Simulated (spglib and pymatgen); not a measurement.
```cif
data_C4N8Si2
_chemical_formula_sum 'Si2 C4 N8'
_space_group_name_H-M_alt 'Pn-3m :1'
_space_group_IT_number 224
_space_group_name_Hall 'P 4n 2 3 -1n'
_cell_length_a 6.68438
_cell_length_b 6.68438
_cell_length_c 6.68438
_cell_angle_alpha 90.000
_cell_angle_beta 90.000
_cell_angle_gamma 90.000
loop_
_atom_site_label
_atom_site_type_symbol
_atom_site_symmetry_multiplicity
_atom_site_Wyckoff_symbol
_atom_site_fract_x
_atom_site_fract_y
_atom_site_fract_z
_atom_site_occupancy
Si1 Si 2 a 0.00000 0.00000 0.00000 1
C1 C 4 c 0.75000 0.75000 0.75000 1
N1 N 8 e 0.64554 0.64554 0.64554 1
```

**Question.** Describe the stacking of atomic layers parallel to (001) and the surface mesh of an ideal cut.

**Answer.** Surface mesh 6.684 Å × 6.684 Å, angle 90.0°, area 44.68 Å². The stacking repeats (up to a lateral shift) every 6.684 Å. Layers (atoms within 0.1 Å grouped), per mesh:

```json
[
 {"layer": "1", "height (Å)": "0.00", "atoms": "Si", "gap to next (Å)": "0.97"},
 {"layer": "2", "height (Å)": "0.97", "atoms": "N2", "gap to next (Å)": "0.70"},
 {"layer": "3", "height (Å)": "1.67", "atoms": "C2", "gap to next (Å)": "0.70"},
 {"layer": "4", "height (Å)": "2.37", "atoms": "N2", "gap to next (Å)": "0.97"},
 {"layer": "5", "height (Å)": "3.34", "atoms": "Si", "gap to next (Å)": "0.97"},
 {"layer": "6", "height (Å)": "4.32", "atoms": "N2", "gap to next (Å)": "0.70"},
 {"layer": "7", "height (Å)": "5.01", "atoms": "C2", "gap to next (Å)": "0.70"},
 {"layer": "8", "height (Å)": "5.71", "atoms": "N2", "gap to next (Å)": "0.97"}
]
```

Structure: Materials Project mp-30160, relaxed with DFT. (spglib and pymatgen; tolerance 0.01 Å.)
